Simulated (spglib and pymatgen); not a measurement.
## SmTl: a form to analyse

Space group P4/mmm (No. 123); a = 3.644 Å, b = 3.644 Å, c = 4.252 Å, α = 90.00°, β = 90.00°, γ = 90.00°

| atom | site | symmetry | x | y | z |
|---|---|---|---|---|---|
| Sm | 1a | 4/mmm | 0.0000 | 0.0000 | 0.0000 |
| Tl | 1d | 4/mmm | 0.5000 | 0.5000 | 0.5000 |

Problem. Which reflections appear in the electron diffraction pattern down [110]?

Solution. one of each Friedel pair, out to 0.94 1/Å (kinematic intensities, thin crystal, no double diffraction; above 0.5 % of the strongest):

```tsv
hkl	g (1/Å)	d (Å)	I (%)
1 -1 0	0.388	2.577	100
002	0.470	2.126	75
1 -1 2	0.610	1.640	48
1 -1 -2	0.610	1.640	48
2 -2 0	0.776	1.288	30
2 -2 2	0.908	1.102	21
2 -2 -2	0.908	1.102	21
004	0.941	1.063	19
```

Coordinates from mp-2541 of the Materials Project (computed, not measured). Worked out with spglib and pymatgen to 0.01 Å.
